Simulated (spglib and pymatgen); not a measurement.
```cif
data_Ba8Nb4O24Pr4
_chemical_formula_sum 'Ba8 Pr4 Nb4 O24'
_space_group_name_H-M_alt 'Fm-3m'
_space_group_IT_number 225
_space_group_name_Hall '-F 4 2 3'
_cell_length_a 8.75623
_cell_length_b 8.75623
_cell_length_c 8.75623
_cell_angle_alpha 90.000
_cell_angle_beta 90.000
_cell_angle_gamma 90.000
loop_
_atom_site_label
_atom_site_type_symbol
_atom_site_symmetry_multiplicity
_atom_site_Wyckoff_symbol
_atom_site_fract_x
_atom_site_fract_y
_atom_site_fract_z
_atom_site_occupancy
Ba1 Ba 8 c 0.25000 0.25000 0.25000 1
Pr1 Pr 4 b 0.50000 0.50000 0.50000 1
Nb1 Nb 4 a 0.00000 0.00000 0.00000 1
O1 O 24 e 0.00000 0.00000 0.23128 1
```

Task: Treat the ions as point charges Ba +2, Pr +3, Nb +5, O -2: what are the Madelung potentials and the lattice sum per formula unit?

Result: Ewald energy -341.43 eV per Ba2PrNbO6 (-32943 kJ/mol). Potentials: Ba (8c) -17.66 V, Pr (4b) -30.82 V, Nb (4a) -51.55 V, O (24e) 21.83 V (zero of potential: the cell average). This is the point-charge term alone, without repulsion, polarisation or covalency.

Structure: Materials Project mp-1228384, relaxed with DFT. Analysis: spglib and pymatgen, 0.01 Å.
